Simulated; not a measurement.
Worked example: self-consistent single point of ZnO (P3m1, 4 atoms in the cell) in the unnamed code.

Method: PBE (plane waves, PAW; the unnamed code).

The change in words: lattice scaled by 0.98; kpoints.mp_grid.grid: 9 9 5 → 5 5 3. Reference geometry:
```
ZnO
1.0
    1.62987    -2.82303     0.00000
    1.62987     2.82303     0.00000
    0.00000     0.00000     5.22563
Zn O
2 2
Direct
  0.66667   0.33333   0.50957
  0.33333   0.66667   0.00000
  0.66667   0.33333   0.88200
  0.33333   0.66667   0.38200
```

Reference input (self-consistent single point, DFT, PBE, plane waves, default PAW files): basis.ecutwfc = 420 eV; kpoints.mp_grid.grid = 9 9 5; hamiltonian.xc = pbe; hamiltonian.pseudopotentials = {kind: paw} (the program's default PAW files); scf.occupations.method = fermi_dirac; scf.occupations.width = 0.02 eV. This run's input differs from it in these lines:

Input for the unnamed code:
```diff
@@ -3,10 +3,10 @@
   lattice:
-    - [1.62987500, -2.82302600, 0.00000000]
-    - [1.62987500, 2.82302600, 0.00000000]
-    - [0.00000000, 0.00000000, 5.22563000]
+    - [1.59727800, -2.76656500, 0.00000000]
+    - [1.59727800, 2.76656500, 0.00000000]
+    - [0.00000000, 0.00000000, 5.12111700]
   atoms:
-    - { symbol: Zn, position_ang: [1.62987500, -0.94101055, 2.66281383] }
-    - { symbol: Zn, position_ang: [1.62987500, 0.94101055, 0.00000000] }
-    - { symbol: O, position_ang: [1.62987500, -0.94101055, 4.60900566] }
-    - { symbol: O, position_ang: [1.62987500, 0.94101055, 1.99619066] }
+    - { symbol: Zn, position_ang: [1.59727800, -0.92219018, 2.60955735] }
+    - { symbol: Zn, position_ang: [1.59727800, 0.92219018, 0.00000000] }
+    - { symbol: O, position_ang: [1.59727800, -0.92219018, 4.51682519] }
+    - { symbol: O, position_ang: [1.59727800, 0.92219018, 1.95626669] }
 basis:
@@ -15,3 +15,3 @@
   mp_grid:
-    grid: [9, 9, 5]
+    grid: [5, 5, 3]
 hamiltonian:
```

The program printed (abridged):

```
SCF iter   1: F=—  HF=-7773.513315 eV  |F-HF|=—  |Δ(HF+E_count)|=         —  Δρ=1.08e-3  dr2=2.87e-4  ethr=1.77e-3  ⟨swp⟩=6.0  Hψ=1216  notcnv=0
all-band conjugate gradients solve this SCF's bands
preconditioner: auto → Resta (q_TF=auto, 2.626 Å⁻¹)
SCF iter   2: F=—  HF=-7773.514554 eV  |F-HF|=—  |Δ(HF+E_count)|=   1.24e-3  Δρ=4.71e-4  dr2=3.77e-5  ethr=7.96e-7  ⟨swp⟩=2.4  Hψ=636  notcnv=0
SCF iter   3: F=—  HF=-7773.514758 eV  |F-HF|=—  |Δ(HF+E_count)|=   2.05e-4  Δρ=2.83e-4  dr2=1.91e-5  ethr=1.05e-7  ⟨swp⟩=2.0  Hψ=449  notcnv=0
SCF iter   4: F=—  HF=-7773.514808 eV  |F-HF|=—  |Δ(HF+E_count)|=   4.92e-5  Δρ=1.57e-4  dr2=7.69e-6  ethr=5.31e-8  ⟨swp⟩=2.0  Hψ=472  notcnv=0
SCF iter   5: F=—  HF=-7773.514809 eV  |F-HF|=—  |Δ(HF+E_count)|=   1.32e-6  Δρ=4.39e-5  dr2=8.78e-7  ethr=2.14e-8  ⟨swp⟩=2.0  Hψ=456  notcnv=0
SCF iter   6: F=-7773.514809 eV  HF=-7773.514809 eV  |F-HF|=5.91e-8  |Δ(HF+E_count)|=   3.53e-7  Δρ=1.54e-5  dr2=8.67e-8  ethr=2.78e-10  ⟨swp⟩=3.1  Hψ=1188  notcnv=0
SCF 1 converged in 6 iterations: F = -7773.514809 eV  dr2 = 8.67e-8
Free energy (F): -7773.514809 eV
Internal energy: -7773.514809 eV  (E = F + TS)
E sigma→0 (E₀):  -7773.514809 eV
Fermi energy:    8.452587 eV
--- Forces (eV/Å), atoms counted from 1 ---
  atom   1  Zn    -0.00000000     0.00000000    -0.65784376
  atom   2  Zn     0.00000000    -0.00000000     0.30026234
  atom   3  O      0.00000000    -0.00000000     0.33141606
  atom   4  O      0.00000000     0.00000000     0.02614588
--- Stress (GPa, compression-positive) ---
       12.419389       0.000000       0.000000
        0.000000      12.419389       0.000000
        0.000000      -0.000000      15.493379
  P = ⅓ Tr σ = 13.4441 GPa (134.441 kbar)
  The stress holds the Pulay correction. Without it, at fixed plane waves, as pw.x and ABINIT print it: P = 12.6669 GPa
```

The run converged in 6 iterations. Against the reference run the free energy goes up by 38.1 meV/atom, the pressure goes from 3.50 to 13.44 GPa, the largest force goes from 0.561 to 0.658 eV/Å and the gap on the mesh goes from 0.783 to 0.869 eV.

The starting cell has typed, rounded lattice constants, without a prior relaxation at this level. Its lattice was rescaled by up to half a per cent. One atom was moved a little off its site on purpose. For this run, on top of that: lattice scaled by 0.98. With a pressure of about 13 GPa the cell is away from its equilibrium volume at this level. The unnamed code's pressure includes its estimate of the finite-basis (Pulay) stress. Without the estimate this run gives 12.67 GPa.
